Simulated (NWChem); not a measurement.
C2H5NOSi; SMILES C1N=C[SiH2]O1

```xyz
10

C      1.2869    -0.3340     0.0000
N      0.5976    -1.4149     0.0000
C     -0.8383    -1.1915     0.0000
O     -1.2039     0.1909     0.0000
Si     0.1451     1.1804     0.0000
H      2.3747    -0.4192     0.0000
H     -1.2603    -1.6746     0.8901
H     -1.2603    -1.6746    -0.8901
H      0.2297     2.0456    -1.2070
H      0.2297     2.0456     1.2070
```
Atoms are numbered in this order, from 1.

Program: NWChem. Pople sets run with spherical d functions. Structure relaxed at the B3LYP/6-31G* (spherical d) level. Level: B3LYP/6-31G* with SMD (1 M gas to 1 M solution), gas-phase geometry. Reactions with the solvent are ignored.

Predict the results for solvent water. Quantities: solvation free energy (kcal/mol); cavity-dispersion-structure term (kcal/mol); dipole in solution (D).


```
Property                                     Result
-------------------------------------------  ------
solvation free energy (kcal/mol)               -4.4
cavity-dispersion-structure term (kcal/mol)     0.8
dipole in solution (D)                         1.30
```
